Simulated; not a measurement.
**Stack of 2H-MoS2 under Ta2NO2 MXene, shifted by two thirds of the diagonal in a perpendicular field**

Wanted: the out-of-plane response of the stack of 2H-MoS2 under Ta2NO2 MXene, shifted by two thirds of the diagonal. A positive field points along +c.

Method: plane-wave DFT, PBEsol-D3(BJ), built-in PAW, in the first sound run; inputs show where later runs differ.

**1. Starting point**

The cell holds 8 atoms: 2 S, 1 Mo, 2 O, 2 Ta and 1 N. Its edges and angles: a = 3.167 Å, b = 3.167 Å, c = 29.134 Å, α = 90.0°, β = 90.0°, γ = 120.0°. Regions: layer 1: 2H-MoS2, 3 atoms (2 S and 1 Mo); layer 2: Ta2NO2 MXene, 5 atoms (2 O, 2 Ta and 1 N). Vacuum lies along c.

Coordinates:

```cif
data_structure
_symmetry_space_group_name_H-M 'P 1'
_symmetry_Int_Tables_number 1
_cell_length_a 3.1673
_cell_length_b 3.1673
_cell_length_c 29.1343
_cell_angle_alpha 90.000
_cell_angle_beta 90.000
_cell_angle_gamma 120.000
_cell_volume 253.11
loop_
_atom_site_label
_atom_site_type_symbol
_atom_site_fract_x
_atom_site_fract_y
_atom_site_fract_z
_atom_site_occupancy
S1 S 0.33333 0.66667 0.30891 1
Mo2 Mo 0.00000 0.00000 0.36491 1
S3 S 0.33333 0.66667 0.42090 1
O4 O 0.00000 0.00000 0.52215 1
Ta5 Ta 0.33333 0.66667 0.56390 1
N6 N 0.66667 0.33333 0.60662 1
Ta7 Ta 0.00000 0.00000 0.64934 1
O8 O 0.33333 0.66667 0.69109 1
```

**2. Relaxation**

The starting cell is a guess, so the in-plane lattice and the atoms are relaxed first, with the slab cut off from its images along the normal. The program lengthens the vector along the normal by itself, so c and the volume that it reports differ from the typed ones.

Input file input.yaml:

```yaml
crystal:
  lattice:
    - [3.16729, 0.0, 0.0]
    - [-1.583645, 2.7429536012, 0.0]
    - [0.0, 0.0, 29.1342865121]
  atoms:
    - { symbol: S, position: [0.3333333333, 0.6666666667, 0.3089143781] }
    - { symbol: Mo, position: [0.0, 0.0, 0.3649067865] }
    - { symbol: S, position: [0.3333333333, 0.6666666667, 0.4208991949] }
    - { symbol: O, position: [0.0, 0.0, 0.5221544633] }
    - { symbol: Ta, position: [0.3333333333, 0.6666666667, 0.5638967302] }
    - { symbol: "N", position: [0.6666666667, 0.3333333333, 0.6066200426] }
    - { symbol: Ta, position: [0.0, 0.0, 0.649343355] }
    - { symbol: O, position: [0.3333333333, 0.6666666667, 0.6910856219] }
  periodic: [true, true, false]
kpoints:
  mp_grid: { grid: [12, 12, 1] }
hamiltonian:
  xc: pbesol
  dispersion: d3bj
scf:
  occupations: { method: fermi_dirac, width: 0.05 }
  convergence: { dr2_threshold: 1.0e-09 }
relax:
  f_tol: 0.004
  max_steps: 90
  cell: {}
output:
  write_potential: true
  write_density: true
  volumetric_format: npy
```

Command:

```bash
dft run input.yaml --threads 4 --pin off --max-ram 6144MiB --backend cpu --events-out ev --progress --plain --runs-dir out
```

Numbers of over 12 decimals in the logs are rounded to 6 here.

What it wrote:

```text
Warning: crystal.periodic: the lattice vector that does not repeat stood 0.000° off the slab's normal, 29.134 Å along it as the deck builds it. The run solves the slab on a vector along the normal, 46.069 Å long, with every atom where it was (on the deck's vector they left 18.00 Å outside them, and the widest stretch free of ions among them is 2.95 Å). A fractional position that the run reports is one of the run's ce [...]
Warning: relax.cell: scf.convergence.dr2_threshold = 1e-9 eV is looser than the 1.79107926199e-10 eV advised for a relaxation that steers and ends on the stress (1e-10 eV for each atom of the cell: 8, times the square of relax.cell.stress_2d_tol = 0.05 N/m over 21.1 Å (the atoms' height at the walk's start and 5 Å past either face), 2.366e-2 GPa, over a crystal's default 0.05). What an SCF threshold leaves in a stress goes as its square root, and in the free energy as the threshold itself, and one threshold admits the most on a small cell: [figures from the program's tests cut] Set scf.convergence.dr2_threshold to 1.79107926199e-10 eV or tighter. [rest of the remark cut]
crystal.periodic: the lattice vector that does not repeat stood 0.000° off the slab's normal, 29.134 Å along it as the deck builds it. The run solves the slab on a vector along the normal, 46.069 Å long, with every atom where it was (on the deck's vector they left 18.00 Å outside them, and the widest stretch free of ions among them is 2.95 Å). A fractional position that the run reports is one of the run's cell, which [...]
Engine: dft, aarch64-unknown-linux-gnu
Pseudopotentials: kind: paw
Pseudopotential: S, paw, valence charge 6, recommended cutoff 420 eV (normal), S.paw
Pseudopotential: Mo, paw, valence charge 14, recommended cutoff 420 eV (normal), Mo.paw
Pseudopotential: O, paw, valence charge 6, recommended cutoff 420 eV (normal), O.paw
Pseudopotential: Ta, paw, valence charge 13, recommended cutoff 420 eV (normal), Ta.paw
Pseudopotential: N, paw, valence charge 5, recommended cutoff 420 eV (normal), N.paw
Functional definition: PBEsol
  exchange = pbesol_x
  correlation = pbesol_c
Crystal: 8 atoms, lattice volume = 400.231 Å³
Basis set: ecut = 420 eV, 7749 PW (Γ), exchange–correlation on 48×48×640 points (8 copies of the dense FFT grid, shifted against one another)
Bands: 43, of which v1, the nominal top of the filled ones, is band 35 counted from 1 (34 counted from 0)
Symmetry: 6 space group operations
Space group: P3m1 (ITA 156), of the structure as read, at distance tolerance 7.4e-5 Å
k-points: 19 of 144 (time reversal used)
Non-local potential: S, projectors of the file, l = 0: 2, l = 1: 2, l = 2: 2
Non-local potential: Mo, projectors of the file, l = 0: 3, l = 1: 2, l = 2: 2, l = 3: 1
Non-local potential: O, projectors of the file, l = 0: 2, l = 1: 2, l = 2: 1
Non-local potential: Ta, projectors of the file, l = 0: 3, l = 1: 2, l = 2: 2, l = 3: 1
Non-local potential: N, projectors of the file, l = 0: 2, l = 1: 2, l = 2: 1
PAW form: soft (Blöchl's): semilocal exchange-correlation on the pseudo side does not see the compensation charge
PAW frozen core: S, regenerated for the run's functional, and the local potential with it (the file was generated under x = pbe(κ = 0.804, μ = 0.219515), c = pbe(β = 0.066725))
PAW frozen core: Mo, regenerated for the run's functional, and the local potential with it (the file was generated under x = pbe(κ = 0.804, μ = 0.219515), c = pbe(β = 0.066725))
PAW frozen core: O, regenerated for the run's functional, and the local potential with it (the file was generated under x = pbe(κ = 0.804, μ = 0.219515), c = pbe(β = 0.066725))
PAW frozen core: Ta, regenerated for the run's functional, and the local potential with it (the file was generated under x = pbe(κ = 0.804, μ = 0.219515), c = pbe(β = 0.066725))
PAW frozen core: N, regenerated for the run's functional, and the local potential with it (the file was generated under x = pbe(κ = 0.804, μ = 0.219515), c = pbe(β = 0.066725))
PAW one-centre angular grid: S, 110 points (default); XC on 64 Gauss nodes
PAW one-centre angular grid: Mo, 590 points (default); XC on 64 Gauss nodes
PAW one-centre angular grid: O, 110 points (default); XC on 64 Gauss nodes
PAW one-centre angular grid: Ta, 590 points (default); XC on 64 Gauss nodes
PAW one-centre angular grid: N, 110 points (default); XC on 64 Gauss nodes
Initial density: superposition of atomic densities (neutral atoms: chi_scale 0, normalization atom), corrected by the library's trained network
Initial wavefunctions: pseudopotential atomic-orbital guess
Functional: x = pbesol(κ = 0.804, μ = 0.123457), c = pbesol(β = 0.046)
SCF iter   1: F=—  HF=-27789.056087 eV  |F-HF|=—  |Δ(HF+E_count)|=         —  Δρ=7.51e-3  dr2=4.72e-1  ethr=1.77e-3  ⟨swp⟩=13.6  Hψ=5724  notcnv=0  defer=2
preconditioner: auto → LDOS  [metal: Δε(μ)=0.062 eV  Ē_g=8.817 eV  σ=0.050 eV  W_gap=0.28  n_scr=28 (ndim 8)  ℏωp=12.5 eV  f_vac=0.691  D(μ)=1.76/eV (n_scr^D=12)  β→1.0]
SCF iter   2: F=—  HF=-27790.310558 eV  |F-HF|=—  |Δ(HF+E_count)|=    1.25e0  Δρ=2.52e-2  dr2=1.39e2  ethr=6.84e-4  ⟨swp⟩=5.5  Hψ=2146  notcnv=0  defer=30  recentre
SCF iter   3: F=—  HF=-27789.045444 eV  |F-HF|=—  |Δ(HF+E_count)|=    1.27e0  Δρ=6.07e-3  dr2=3.47e-1  ethr=6.84e-4  ⟨swp⟩=4.9  Hψ=1943  notcnv=0  defer=11
SCF iter   4: F=—  HF=-27789.035655 eV  |F-HF|=—  |Δ(HF+E_count)|=   9.79e-3  Δρ=5.34e-3  dr2=2.70e-1  ethr=5.03e-4  ⟨swp⟩=1.7  Hψ=1209  notcnv=0  defer=13
SCF iter   5: F=—  HF=-27789.012803 eV  |F-HF|=—  |Δ(HF+E_count)|=   2.29e-2  Δρ=2.83e-3  dr2=1.08e-1  ethr=3.92e-4  ⟨swp⟩=2.4  Hψ=1205  notcnv=0  defer=15
SCF iter   6: F=—  HF=-27789.008503 eV  |F-HF|=—  |Δ(HF+E_count)|=   4.30e-3  Δρ=1.44e-3  dr2=2.69e-2  ethr=1.56e-4  ⟨swp⟩=3.2  Hψ=1634  notcnv=0  defer=22
SCF iter   7: F=—  HF=-27789.006915 eV  |F-HF|=—  |Δ(HF+E_count)|=   1.59e-3  Δρ=4.72e-4  dr2=2.00e-2  ethr=3.91e-5  ⟨swp⟩=2.3  Hψ=1222  notcnv=0  defer=25
SCF iter   8: F=—  HF=-27789.005819 eV  |F-HF|=—  |Δ(HF+E_count)|=   1.10e-3  Δρ=3.40e-4  dr2=1.36e-2  ethr=2.89e-5  ⟨swp⟩=1.6  Hψ=951  notcnv=0  defer=25
SCF iter   9: F=—  HF=-27789.004821 eV  |F-HF|=—  |Δ(HF+E_count)|=   9.98e-4  Δρ=2.36e-4  dr2=9.05e-3  ethr=1.97e-5  ⟨swp⟩=1.6  Hψ=927  notcnv=0  defer=25
SCF iter  10: F=—  HF=-27789.003702 eV  |F-HF|=—  |Δ(HF+E_count)|=   1.12e-3  Δρ=2.87e-4  dr2=1.58e-3  ethr=1.31e-5  ⟨swp⟩=2.7  Hψ=1305  notcnv=0  defer=25
SCF iter  11: F=—  HF=-27789.003628 eV  |F-HF|=—  |Δ(HF+E_count)|=   7.48e-5  Δρ=1.67e-4  dr2=3.40e-4  ethr=2.29e-6  ⟨swp⟩=2.4  Hψ=1273  notcnv=0  defer=20
[...]
relax step   7: F+E_penalty+E_count = -27790.03562435 eV  Δ(F+E_penalty+E_count) = -3.868e-4 eV  max|allowed force component| = 8.241e-3 eV/Å  Δτ_max = 0.0046 Å  P = +0.036 N/m  Ω = 383.147 Å³  energy of the carried Pulay correction = +1.068e-2 eV  fix = [c, alpha, beta]  reactions: c +0.000 N/m  (9 SCF iters, accepted)
relax step   8: F+E_penalty+E_count = -27790.03558740 eV  Δ(F+E_penalty+E_count) = +3.695e-5 eV  max|allowed force component| = 6.470e-4 eV/Å  Δτ_max = 0.0020 Å  P = +0.001 N/m  Ω = 383.221 Å³  energy of the carried Pulay correction = +1.063e-2 eV  fix = [c, alpha, beta]  reactions: c +0.000 N/m  (9 SCF iters, accepted)
relax step   9: F+E_penalty+E_count = -27790.02756719 eV  Δ(F+E_penalty+E_count) = +8.020e-3 eV  max|allowed force component| = 1.165e-3 eV/Å  Δτ_max = 0.0000 Å  P = -0.211 N/m  Ω = 383.221 Å³  fix = [c, alpha, beta]  reactions: c -0.000 N/m  stress off target by 2.11e-1 N/m on what of the cell is left free  SCF on the basis re-selected at this cell (its energy is not comparable with the rows above)  (8 SCF iters)
relax step  10: F+E_penalty+E_count = -27790.02780168 eV  Δ(F+E_penalty+E_count) = -2.345e-4 eV  max|allowed force component| = 1.010e-2 eV/Å  Δτ_max = 0.0008 Å  P = +0.072 N/m  Ω = 382.898 Å³  energy of the carried Pulay correction = +2.013e-4 eV  fix = [c, alpha, beta]  reactions: c +0.000 N/m  (8 SCF iters, accepted)
relax step  11: F+E_penalty+E_count = -27790.02778372 eV  Δ(F+E_penalty+E_count) = +1.796e-5 eV  max|allowed force component| = 3.477e-3 eV/Å  Δτ_max = 0.0007 Å  P = -0.002 N/m  Ω = 382.937 Å³  energy of the carried Pulay correction = +1.769e-4 eV  fix = [c, alpha, beta]  reactions: c -0.000 N/m  (7 SCF iters, accepted)
iter 1 solved again at ethr=1.20e-7 eV; its pass at ethr=3.10e-3 eV (dr2=8.31e-5 eV) is discarded
SCF iter   1: F=—  HF=-27790.027472 eV  |F-HF|=—  |Δ(HF+E_count)|=         —  Δρ=2.55e-6  dr2=8.08e-9  ethr=1.20e-7  ⟨swp⟩=7.5  Hψ=10856  notcnv=0
eigensolver tolerance schedule: the retry pair's looser diagonalisation over-reported the residual by 10285.97 of it (diagonalisation noise at 0.67 of the residual, at the tolerance the schedule requests for it); recorded, not acted on — ethr = c·dr2/N_el stays at c = 1.0e-1
SCF iter   2: F=—  HF=-27790.027631 eV  |F-HF|=—  |Δ(HF+E_count)|=   1.59e-4  Δρ=2.49e-6  dr2=3.97e-8  ethr=1.17e-11  ⟨swp⟩=7.3  Hψ=4022  notcnv=0
SCF iter   3: F=—  HF=-27790.027631 eV  |F-HF|=—  |Δ(HF+E_count)|=   9.03e-9  Δρ=2.00e-6  dr2=6.60e-8  ethr=1.17e-11  ⟨swp⟩=3.9  Hψ=1834  notcnv=0
SCF iter   4: F=—  HF=-27790.027631 eV  |F-HF|=—  |Δ(HF+E_count)|=   5.98e-9  Δρ=9.33e-7  dr2=8.13e-9  ethr=1.17e-11  ⟨swp⟩=3.1  Hψ=1437  notcnv=0
SCF iter   5: F=—  HF=-27790.027631 eV  |F-HF|=—  |Δ(HF+E_count)|=  6.22e-10  Δρ=5.42e-7  dr2=7.52e-9  ethr=1.17e-11  ⟨swp⟩=2.9  Hψ=1225  notcnv=0
SCF iter   6: F=—  HF=-27790.027631 eV  |F-HF|=—  |Δ(HF+E_count)|=  5.46e-10  Δρ=2.49e-7  dr2=1.26e-9  ethr=1.09e-11  ⟨swp⟩=2.0  Hψ=968  notcnv=0
SCF iter   7: F=-27790.027631 eV  HF=-27790.027631 eV  |F-HF|=8.00e-11  |Δ(HF+E_count)|=  2.84e-10  Δρ=7.21e-8  dr2=1.23e-11  ethr=1.45e-12  ⟨swp⟩=17.3  Hψ=7513  notcnv=0
SCF 12 converged in 7 iterations: F = -27790.027631 eV  dr2 = 1.23e-11
relax step  12: F+E_penalty+E_count = -27790.02763100 eV  Δ(F+E_penalty+E_count) = +1.527e-4 eV  max|allowed force component| = 3.476e-3 eV/Å  Δτ_max = 0.0000 Å  P = -0.005 N/m  Ω = 382.937 Å³  fix = [c, alpha, beta]  reactions: c -0.000 N/m  stress off target by 4.55e-3 N/m on what of the cell is left free  SCF on the basis re-selected at this cell (its energy is not comparable with the rows above)  (7 SCF iters)
basis re-selected at this cell: Δ(F+E_penalty+E_count) = +1.527e-4 eV, ΔP = -0.002 N/m vs the last step (what re-selecting the basis moved, of the pressure what is left beyond the Pulay correction that the steps carried, after the strain that the cell walked since its last selection, with what the two solves' SCF thresholds leave and, on support functions, any second-order correction that the steps lacked; it is no m [...]
WARN: The output density's exchange-correlation potential varies sharply where the density is thin. Do not read a vacuum level from v_tot or v_xc, or from such a field of the output density. On a cell that repeats whose density bears no net charge and no dipole along the vacuum's axis use v_es (v_loc + v_h of the components); under efield.dipole_correction with no amplitude use v_es + v_field, which holds any externa [...]
SCF converged after 7 iterations
Free energy (F): -27790.027631 eV
Harris-Foulkes:  -27790.027631 eV  (|F-HF|=8.00e-11)
Internal energy: -27790.012018 eV  (E = F + TS)
E sigma→0 (E₀):  -27790.019825 eV
Entropy (-TS):   -0.015613 eV (-1.952 meV/atom)
Fermi energy:    -5.246785 eV
--- Per-component energies (eV) ---
  E_band       = -1744.560355
  E_kinetic    = 1877.456844
  E_local      = -397828.860262  (includes V_loc(G=0)·N_el)
  E_nonlocal   = 378.437764
  E_hartree    = 197692.253994
  E_xc         = -1018.003832
  E_vxc        = -1079.254628  (∫ρ·V_xc dr)
  E_paw        = -21285.064330  (= ΣΔE_a)
  E_vpaw       = -476.853937  (= ΣTr[D̂ρ^β])
  E_aug_tail   = 0.005370  (compensation charges beyond the density's cutoff)
  E_ewald      = 192395.134550
  E_disp       = -2.231281  (pairwise vdW)
  E_core_change = 0.859166  (= ΣΔE_core)
  E_smearing   = -0.015613  (= −TS)
  E_closure    = 0.000000  (closes the sum)
  Σ components = -27790.027631   (vs F -27790.027631, Δ=0.00e0)
--- Forces (eV/Å), atoms counted from 1 ---
  atom   1  S      0.00000000    -0.00000000    -0.00020627
  atom   2  Mo    -0.00000000    -0.00000000     0.00012453
  atom   3  S      0.00000000    -0.00000000     0.00021613
  atom   4  O     -0.00000000     0.00000000    -0.00104881
  atom   5  Ta    -0.00000000     0.00000000     0.00347615
  atom   6  N      0.00000000    -0.00000000    -0.00037510
  atom   7  Ta     0.00000000    -0.00000000    -0.00293640
  atom   8  O      0.00000000    -0.00000000     0.00075169
  max |Σ_I F_I| component: 1.91e-6 eV/Å
--- 2D stress c σ (N/m, compression-positive) ---
       -0.004555       0.000000       0.000000
        0.000000      -0.004555      -0.000000
        0.000000      -0.000000      -0.000000
  P = ½ c Tr σ = -0.0046 N/m
--- Band table (eV; the first three rows and the last of 19) ---
  k-point 0: bands = [... 31 lower, -7.3357, -6.5789, -6.5789, -6.0938, -5.6475, -3.8413, -3.8413, -3.2707, ... 4 higher]
  k-point 1: bands = [... 31 lower, -7.0553, -6.5574, -6.2691, -6.1289, -5.6192, -3.7500, -3.7253, -3.2246, ... 4 higher]
  k-point 2: bands = [... 31 lower, -7.0847, -6.8092, -6.3553, -5.6428, -5.2527, -3.6125, -3.5232, -3.4145, ... 4 higher]
  k-point 18: bands = [... 31 lower, -8.2355, -5.9516, -5.2091, -5.1893, -5.1806, -3.9786, -3.0060, -2.6925, ... 4 higher]
  the weakly bound empty levels are not read free of the cell's end (no_gap_told)
--- Relaxed structure (10 steps of the walk, 10 accepted, 2 SCFs on fresh bases) ---
  F+E_penalty+E_count = -27790.02763100 eV   max|allowed force component| = 3.476e-3 eV/Å   (the final SCF, on the basis selected at the relaxed cell)
  cell:  # Å, volume = 382.9375 Å³
    - [3.098106, -2.5603299653253013e-18, 0]
    - [-1.549053, 2.683038, 0]
    - [0, 0, 46.068573]
  atoms:
    - { symbol: S, position: [0.333333, 0.666667, 0.205508] }
    - { symbol: Mo, position: [-4.262686959211116e-18, -2.57317315613997e-17, 0.239590] }
    - { symbol: S, position: [0.333333, 0.666667, 0.273552] }
    - { symbol: O, position: [-1.9681682253140554e-17, -2.5731731561399678e-17, 0.329487] }
    - { symbol: Ta, position: [0.333333, 0.666667, 0.352671] }
    - { symbol: N, position: [0.666667, 0.333333, 0.378319] }
    - { symbol: Ta, position: [-2.930825777105847e-17, -2.573173156139969e-17, 0.403961] }
    - { symbol: O, position: [0.333333, 0.666667, 0.427392] }
```

Elapsed: 3.2 min, on 4 threads of Arm Neoverse V2, shared host; peak memory 0.91 GiB; 11 min of CPU time.

Step by step:

```csv
step,energy less that of the first step (eV),largest force component (eV/Å),volume (Å³)
1,0.0000,2.6409,400.23
2,-0.9302,0.2914,387.00
3,-0.9962,0.2139,379.18
4,-1.0305,0.1172,382.50
5,-1.0313,0.0422,382.95
6,-1.0318,0.0387,383.55
7,-1.0322,0.0082,383.15
8,-1.0321,0.0006,383.22
9*,-1.0241,0.0012,383.22
10,-1.0243,0.0101,382.90
11,-1.0243,0.0035,382.94
12*,-1.0242,0.0035,382.94
```

Relaxation steps marked * repeat the geometry before them on a plane-wave basis chosen anew for their cell, so energy and pressure can jump there.

Forces are held to the 6 operations that the run works with; a distortion that breaks them can't arise in this run.

```csv
cell as run,before,after,change
a (Å),3.167,3.098,-2.2 %
b (Å),3.167,3.098,-2.2 %
```

The atoms that moved most (Å, along periodic axes as changes of fractional coordinates times the final cell, across vacuum about the mean position):

```csv
atom,dx,dy,dz,length
S1,0.000,0.000,0.467,0.467
O8,0.000,0.000,-0.445,0.445
Mo2,0.000,0.000,0.406,0.406
S3,0.000,0.000,0.340,0.340
Ta7,0.000,0.000,-0.308,0.308
N6,0.000,0.000,-0.245,0.245
Ta5,0.000,0.000,-0.182,0.182
O4,0.000,0.000,-0.034,0.034
```

The relaxed structure:

```cif
data_structure
_symmetry_space_group_name_H-M 'P 1'
_symmetry_Int_Tables_number 1
_cell_length_a 3.0981
_cell_length_b 3.0981
_cell_length_c 46.0686
_cell_angle_alpha 90.000
_cell_angle_beta 90.000
_cell_angle_gamma 120.000
_cell_volume 382.94
loop_
_atom_site_label
_atom_site_type_symbol
_atom_site_fract_x
_atom_site_fract_y
_atom_site_fract_z
_atom_site_occupancy
S1 S 0.33333 0.66667 0.20551 1
Mo2 Mo 0.00000 0.00000 0.23959 1
S3 S 0.33333 0.66667 0.27355 1
O4 O 0.00000 0.00000 0.32949 1
Ta5 Ta 0.33333 0.66667 0.35267 1
N6 N 0.66667 0.33333 0.37832 1
Ta7 Ta 0.00000 0.00000 0.40396 1
O8 O 0.33333 0.66667 0.42739 1
```

Numbers from this step:

| Property | Result |
| --- | --- |
| energy at zero smearing | -27790.0198 eV |

The lattice constant a goes from 3.167 to 3.098 Å.

(Part 1 of 3 ends here.)

[Logs are printed without paths, hosts, clocks, repeated set-up lines and the standing remarks that a program may print on its own settings, such as how far it seeks lower states.]

[Hosts, paths, dates, database ids (printed as entryN), source tags and the programs' standing remarks are cut or masked in the printed files.]

[Maps of the electrostatic potential energy from the program leave out the sawtooth potential of an applied field or a dipole correction, so their vacuum need not be flat; planar profiles and work functions include it.]
